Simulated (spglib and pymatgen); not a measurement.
```cif
data_Br12Gd2Na6
_chemical_formula_sum 'Na6 Gd2 Br12'
_space_group_name_H-M_alt 'P21/c'
_space_group_IT_number 14
_space_group_name_Hall '-P 2ybc'
_cell_length_a 7.19960
_cell_length_b 7.70287
_cell_length_c 12.83242
_cell_angle_alpha 90.000
_cell_angle_beta 122.909
_cell_angle_gamma 90.000
loop_
_atom_site_label
_atom_site_type_symbol
_atom_site_symmetry_multiplicity
_atom_site_Wyckoff_symbol
_atom_site_fract_x
_atom_site_fract_y
_atom_site_fract_z
_atom_site_occupancy
Na1 Na 4 e 0.29411 0.08498 0.26355 1
Na2 Na 2 b 0.50000 0.50000 0.50000 1
Gd1 Gd 2 c 0.00000 0.00000 0.50000 1
Br1 Br 4 e 0.38801 0.32024 0.06556 1
Br2 Br 4 e 0.09512 0.43395 0.24227 1
Br3 Br 4 e 0.25066 0.80992 0.08210 1
```

Question: With the formal charges Na +1, Gd +3, Br -1, give the electrostatic site potentials and the Ewald energy per formula unit.

Answer: Ewald energy -69.82 eV per Na3GdBr6 (-6736 kJ/mol). Potentials: Na (4e) -8.55 V, Na (2b) -9.92 V, Gd (2c) -20.21 V, Br (4e at 0.388, 0.320, 0.066) 8.82 V, Br (4e at 0.095, 0.434, 0.242) 8.62 V, Br (4e at 0.251, 0.810, 0.082) 8.54 V (zero of potential: the cell average). This is the point-charge term alone, without repulsion, polarisation or covalency.

The structure is the DFT-relaxed one (GGA, GGA+U or r2SCAN) of Materials Project entry mp-619747. By spglib and pymatgen, symprec 0.01 Å.
